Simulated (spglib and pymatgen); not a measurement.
Simulated powder pattern, Co Kα, λ = 1.79026 Å (kinematic, ideal powder, no thermal factors, no anomalous dispersion; the 14 strongest lines at most, above 1 %, up to 2θ = 90°):

```json
[
 {"2θ (°)": "10.36", "I/Imax (%)": "65"},
 {"2θ (°)": "20.81", "I/Imax (%)": "31"},
 {"2θ (°)": "34.59", "I/Imax (%)": "7.5"},
 {"2θ (°)": "35.13", "I/Imax (%)": "15"},
 {"2θ (°)": "38.76", "I/Imax (%)": "100"},
 {"2θ (°)": "42.59", "I/Imax (%)": "10"},
 {"2θ (°)": "49.92", "I/Imax (%)": "39"},
 {"2θ (°)": "52.72", "I/Imax (%)": "13"},
 {"2θ (°)": "53.69", "I/Imax (%)": "7.9"},
 {"2θ (°)": "61.63", "I/Imax (%)": "24"},
 {"2θ (°)": "68.83", "I/Imax (%)": "8.9"},
 {"2θ (°)": "75.23", "I/Imax (%)": "12"},
 {"2θ (°)": "83.17", "I/Imax (%)": "8.1"},
 {"2θ (°)": "86.14", "I/Imax (%)": "12"}
]
```

**Question.** Which structure gives this pattern?
(A) LiCl, Fm-3m (No. 225), a = b = c = 5.0842 Å, α = β = γ = 90.00°
(B) ScAl3, Pm-3m (No. 221), a = b = c = 4.0878 Å, α = β = γ = 90.00°
(C) ScF3, R-3c, hexagonal axes (No. 167), a = b = 5.7028 Å, c = 13.9601 Å, α = β = 90.00°, γ = 120.00°
(D) ScCl, R-3m, hexagonal axes (No. 166), a = b = 3.4948 Å, c = 29.7355 Å, α = β = 90.00°, γ = 120.00°

**Answer.** D, ScCl, R-3m, hexagonal axes (No. 166), a = b = 3.4948 Å, c = 29.7355 Å, α = β = 90.00°, γ = 120.00°

Other candidates: LiCl, DFT-relaxed, Materials Project mp-22905; ScF3, DFT-relaxed, Materials Project mp-1078300; ScAl3, DFT-relaxed, Materials Project mp-2121.

Structure: Materials Project mp-27507, relaxed with DFT. (spglib and pymatgen; tolerance 0.01 Å.)
